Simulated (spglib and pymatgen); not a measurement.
Simulated powder pattern, Co Kα, λ = 1.79026 Å (kinematic, ideal powder, no thermal factors, no anomalous dispersion; the 14 strongest lines at most, above 1 %, up to 2θ = 90°):

```tsv
2θ (°)	I/Imax (%)
16.18	28
16.34	53
19.55	100
22.24	53
28.05	29
28.42	34
30.44	83
32.23	36
32.48	81
32.69	19
38.09	20
39.70	18
44.07	34
58.09	19
```

Question: To which candidate does the pattern belong?
A) KPH2O4, P2₁2₁2₁ (No. 19), a = 7.3283 Å, b = 7.6968 Å, c = 7.7400 Å, α = β = γ = 90.00°
B) KPH2O4, P2₁/c (No. 14), a = 6.2009 Å, b = 4.5595 Å, c = 14.4859 Å, α = γ = 90.00°, β = 92.03°
C) KHo(PO3)4, C2/c (No. 15), a = 7.9151 Å, b = 12.5018 Å, c = 10.5173 Å, α = γ = 90.00°, β = 111.02°
D) K2Na3P3O10, C2/c (No. 15), a = 10.0099 Å, b = 5.7025 Å, c = 18.8928 Å, α = γ = 90.00°, β = 96.18°

Answer: C, KHo(PO3)4, C2/c (No. 15), a = 7.9151 Å, b = 12.5018 Å, c = 10.5173 Å, α = γ = 90.00°, β = 111.02°

Other candidates: KPH2O4, DFT-relaxed, Materials Project mp-24262; KPH2O4, DFT-relaxed, Materials Project mp-604119; K2Na3P3O10, DFT-relaxed, Materials Project mp-1019781.

The structure is the DFT-relaxed one (GGA, GGA+U or r2SCAN) of Materials Project entry mp-554505. (spglib and pymatgen; tolerance 0.01 Å.)
